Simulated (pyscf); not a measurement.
•H₂C–CH₂–SH (SMILES [CH2]CS) → H₃C–CH₂–S• (SMILES CC[S]), a hydrogen shift (doublet surface; H–S broken, C–H formed). Structures and frequencies: ωB97X-D3(BJ)/def2-SVP in PySCF. Correlated levels are frozen-core, on RHF or UHF. ΔMP2 is the change of the MP2 total energy from the triple- to the quadruple-zeta basis. Energies in kcal/mol from the reactant's lowest minimum found.

AM1 to PM7: differences of heats of formation from MOPAC. Open shells are spin-unrestricted. 

**Question.** Quick AM1 single points give ΔE‡ = 20.5 kcal/mol and ΔE = +0.1 kcal/mol. What does CCSD(T)/def2-TZVPP + ΔMP2(QZVPP) give, and how far is the quick result from it?

**Answer.** CCSD(T)/def2-TZVPP + ΔMP2(QZVPP) gives ΔE‡ = 19.8 kcal/mol and ΔE = -16.1 kcal/mol. AM1 lies 0.8 kcal/mol over it in the barrier and 16.2 kcal/mol over it in the reaction energy, so on this step it does not hold to within 3.0 kcal/mol. CCSD(T)/def2-TZVPP + ΔMP2(QZVPP) has limits of its own. The same reactants have a lower exit, to SH• + H₂C=CH₂ (highest point, the separated products, at +11.6 kcal/mol at ωB97M-D3(BJ), against +20.1 kcal/mol here). One saddle was located; it need not be the lowest between these sides. The CCSD(T) − MP2 part came from the unnamed code, without density fitting, on the same reference.
